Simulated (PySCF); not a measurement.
## Worked example: oscillator strength and radiative lifetime

C3H2F3, SMILES C(C(F)(F)F)=[CH] (connectivity only; charge and spin as stated), charge +1, multiplicity 1.

Coordinates come from a B3LYP-D3(BJ)/def2-SVP optimisation. The spin state was assumed, not searched. The isomer is the one that the SMILES or the coordinates give; other isomers of the formula were not compared.

TDDFT-LC-ωPBE/def2-SVPD run with PySCF 2.14.0 puts the first singlet state with f over 0.02 at 5.78 eV (vertical), with the transition dipole (0.103, -0.726, 0.000) in atomic units.

Question: Find the oscillator strength, the wavelength and the radiative lifetime that this transition would have in vacuum if emission retraced absorption.

Answer: 
|μ|² = 0.5377 au, so |μ| = 1.86 D. ΔE = 5.78/27.211 = 0.2124 hartree. f = (2/3) ΔE |μ|² = 0.076 (the program prints 0.076).
λ = 1239.84/5.78 = 215 nm; ν = 46619 cm⁻¹.
Einstein's coefficient A = 0.6670 ν² f s⁻¹ (ν in cm⁻¹) = 1.1e8 s⁻¹, so τ = 1/A = 9.1 ns. This state is S2; the lower singlet has f = 0.000. The figure is the radiative limit of this one transition; relaxation, internal conversion, crossing to triplets and a medium change what is measured.
